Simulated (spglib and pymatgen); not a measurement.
Simulated powder pattern, Cu Kα, λ = 1.54184 Å (kinematic, ideal powder, no thermal factors, no anomalous dispersion; the 14 strongest lines at most, above 1 %, up to 2θ = 90°):

```json
[
 {"2θ (°)": "27.00", "I/Imax (%)": "23"},
 {"2θ (°)": "28.78", "I/Imax (%)": "25"},
 {"2θ (°)": "28.82", "I/Imax (%)": "13"},
 {"2θ (°)": "36.44", "I/Imax (%)": "45"},
 {"2θ (°)": "36.53", "I/Imax (%)": "100"},
 {"2θ (°)": "39.82", "I/Imax (%)": "62"},
 {"2θ (°)": "39.93", "I/Imax (%)": "27"},
 {"2θ (°)": "41.60", "I/Imax (%)": "34"},
 {"2θ (°)": "41.74", "I/Imax (%)": "31"},
 {"2θ (°)": "41.82", "I/Imax (%)": "32"},
 {"2θ (°)": "49.44", "I/Imax (%)": "27"},
 {"2θ (°)": "63.64", "I/Imax (%)": "14"},
 {"2θ (°)": "66.54", "I/Imax (%)": "15"},
 {"2θ (°)": "66.70", "I/Imax (%)": "14"}
]
```

Problem. Which structure gives this pattern?
A) Hf(FeSi)2, Pbcm (No. 57), a = 7.4303 Å, b = 7.0267 Å, c = 5.0237 Å, α = β = γ = 90.00°
B) Yb(SiOs)2, I4/mmm (No. 139), a = b = 4.2127 Å, c = 9.5927 Å, α = β = γ = 90.00°
C) HfSiOs, Ima2 (No. 46), a = 7.3746 Å, b = 11.4241 Å, c = 6.6335 Å, α = β = γ = 90.00°
D) HfFeSi2, Immm (No. 71), a = 5.1036 Å, b = 7.6566 Å, c = 16.8402 Å, α = β = γ = 90.00°

Solution. C, HfSiOs, Ima2 (No. 46), a = 7.3746 Å, b = 11.4241 Å, c = 6.6335 Å, α = β = γ = 90.00°

Other candidates: HfFeSi2, DFT-relaxed, Materials Project mp-28378; Yb(SiOs)2, DFT-relaxed, Materials Project mp-567093; Hf(FeSi)2, DFT-relaxed, Materials Project mp-504741.

Coordinates from mp-1189249 of the Materials Project (computed, not measured). Worked out with spglib and pymatgen to 0.01 Å.
